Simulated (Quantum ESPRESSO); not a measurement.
A self-consistent single point of InN (P6_3mc, 4 atoms in the cell) with Quantum ESPRESSO.

Method: optB86b-vdW, PseudoDojo standard norm-conserving (PBE) pseudopotentials (plane waves; Quantum ESPRESSO).

```
InN
1.0
    3.56553     0.00000     0.00000
   -1.78277     3.08784     0.00000
    0.00000     0.00000     5.75664
In N
2 2
Direct
  0.66667   0.33333   0.50048
  0.33333   0.66667   0.00048
  0.66667   0.33333   0.87952
  0.33333   0.66667   0.37952
```

Reference input (self-consistent single point, DFT, PBEsol, plane waves, PseudoDojo standard norm-conserving (PBESOL) pseudopotentials): ecutwfc = 85 Ry; occupations = smearing; smearing = mp; degauss = 0.0099958 Ry; potentials = {In: In.upf, N: N.upf}; K_POINTS = automatic 7 7 4 0 0 0; conv_thr = 1e-09 Ry; mixing_beta = 0.4. This run's input differs from it in these lines:

```diff
@@ -18,2 +18,3 @@
  degauss = 0.0099958
+ input_dft = 'vdw-df-ob86'
 /
```

Its files differ too (potentials: PseudoDojo standard norm-conserving (PBE)).

Output (repeated stretches shortened):

```
     Self-consistent Calculation

     iteration #  1     ecut=    85.00 Ry     beta= 0.40

     total energy              =    -306.95276040 Ry
     estimated scf accuracy    <       1.28155017 Ry

     iteration #  2     ecut=    85.00 Ry     beta= 0.40

     WARNING: integrated charge=    36.00238786, expected=    36.00000000

     total energy              =    -307.30410054 Ry
     estimated scf accuracy    <       0.13304099 Ry

     iteration #  3     ecut=    85.00 Ry     beta= 0.40

     WARNING: integrated charge=    35.99917784, expected=    36.00000000

     total energy              =    -307.32080825 Ry
     estimated scf accuracy    <       0.01409985 Ry

   [... 6 blocks of this kind left out ...]

     iteration # 10     ecut=    85.00 Ry     beta= 0.40

     total energy              =    -307.32475041 Ry
     estimated scf accuracy    <       0.00000001 Ry

     iteration # 11     ecut=    85.00 Ry     beta= 0.40
     End of self-consistent calculation

     the Fermi energy is     9.3125 ev

!    total energy              =    -307.32475041 Ry
     estimated scf accuracy    <          4.6E-10 Ry
     smearing contrib. (-TS)   =       0.00005769 Ry
     internal energy E=F+TS    =    -307.32480810 Ry

     convergence has been achieved in  11 iterations

     Forces acting on atoms (cartesian axes, Ry/au):

     atom    1 type  1   force =     0.00000000   -0.00000000    0.00039983
     atom    2 type  1   force =     0.00000000    0.00000000    0.00039983
     atom    3 type  2   force =     0.00000000    0.00000000   -0.00039983
     atom    4 type  2   force =     0.00000000    0.00000000   -0.00039983

     Total force =     0.000800     Total SCF correction =     0.000020

          total   stress  (Ry/bohr**3)                   (kbar)     P=       -2.02
  -0.00001901  -0.00000000   0.00000000           -2.80       -0.00        0.00
  -0.00000000  -0.00001901   0.00000000           -0.00       -2.80        0.00
   0.00000000   0.00000000  -0.00000323            0.00        0.00       -0.48

   JOB DONE.
```

The run converged in 11 iterations. Against the reference run the pressure goes from -2.55 to -0.20 GPa and the largest force goes from 0.005 to 0.010 eV/Å. The full log also holds: “WARNING: integrated charge=    36.00238786, expected=    36.00000000”. The full log also holds: “WARNING: integrated charge=    35.99917784, expected=    36.00000000”.

The starting cell comes from a database of computed structures (which also holds hypothetical and non-ambient phases and stackings), without a prior relaxation at this level. Its lattice was rescaled by a random factor within 2.5 % of one. The run gives no clean gap (levels at the Fermi energy touch, overlap or are partly filled at this smearing), which alone does not show that the compound is a metal.

Cost on one core of a shared machine: roughly 80 s.
